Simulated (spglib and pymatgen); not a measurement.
**Nb6OsAu in Pm-3**

Space group Pm-3 (No. 200); a = b = c = 5.2020 Å, α = β = γ = 90.00°

| atom | site | symmetry | x | y | z |
|---|---|---|---|---|---|
| Nb | 6f | mm2.. | 0.0000 | 0.5000 | 0.2450 |
| Os | 1a | m-3. | 0.0000 | 0.0000 | 0.0000 |
| Au | 1b | m-3. | 0.5000 | 0.5000 | 0.5000 |

The cell is strained by -2 % along [001]; perpendicular directions and fractional coordinates are kept.

Q: Give the symmetry of the changed crystal and its independent sites.

A: Orthorhombic, point group mmm (order 8, from 24), Pearson symbol oP8. (No energy is implied.) Sites in one of the equivalent settings:

Space group Pmmm (No. 47); a = 5.098 Å, b = 5.202 Å, c = 5.202 Å, α = 90.00°, β = 90.00°, γ = 90.00°

```csv
atom,site,symmetry,x,y,z
Nb,2j,2mm,0.2450,0.0000,0.5000
Nb,2o,m2m,0.5000,0.2450,0.0000
Nb,2r,mm2,0.0000,0.5000,0.2450
Os,1a,mmm,0.0000,0.0000,0.0000
Au,1h,mmm,0.5000,0.5000,0.5000
```

Coordinates from mp-1220409 of the Materials Project (computed, not measured). Analysis: spglib and pymatgen, 0.01 Å.
